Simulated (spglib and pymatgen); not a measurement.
NbFeF6 structure problem

```
NbFeF6
1.0
    2.74987     1.58764     4.78135
   -2.74987     1.58764     4.78135
    0.00000    -3.17528     4.78135
Nb Fe F
1 1 6
Cartesian
  0.00000   0.00000   7.17202
  2.74987   1.58764   4.78135
 -0.47971  -1.55375   5.99197
  0.47971   1.55375   8.35208
  1.58544   0.36144   5.99197
 -1.58544  -0.36144   8.35208
 -1.10573   1.19231   5.99197
  1.10573  -1.19231   8.35208
```

### Question
Give the reciprocal lattice vectors (with 2π) and the volume of the Brillouin zone.

### Answer
rows in 1/Å:
```
 1.1424   0.6596   0.4380
-1.1424   0.6596   0.4380
 0.0000  -1.3192   0.4380
```

Zone volume 1.980 Å⁻³.

### Question
Reduce the Γ-centred 8×8×8 Monkhorst–Pack mesh by symmetry and time reversal: how many points are left?

### Answer
90 of 512.

### Question
Which high-symmetry points and path would a band plot use?

### Answer
This is not unique; one that fits is the path of Hinuma et al. (seekpath, lattice type hR1): Γ–T, T–H_2, H_0–L, L–Γ, Γ–S_0, S_2–F, F–Γ.

```
point      k1       k2      k3
-----  ------  -------  ------
Γ      0.0000   0.0000  0.0000
T      0.5000   0.5000  0.5000
H_2    0.7598   0.2402  0.5000
H_0    0.5000  -0.2402  0.2402
L      0.5000   0.0000  0.0000
S_0    0.3701  -0.3701  0.0000
S_2    0.6299   0.0000  0.3701
F      0.5000   0.0000  0.5000
```

Structure: Materials Project mp-541138, relaxed with DFT. (spglib and pymatgen; tolerance 0.01 Å.)
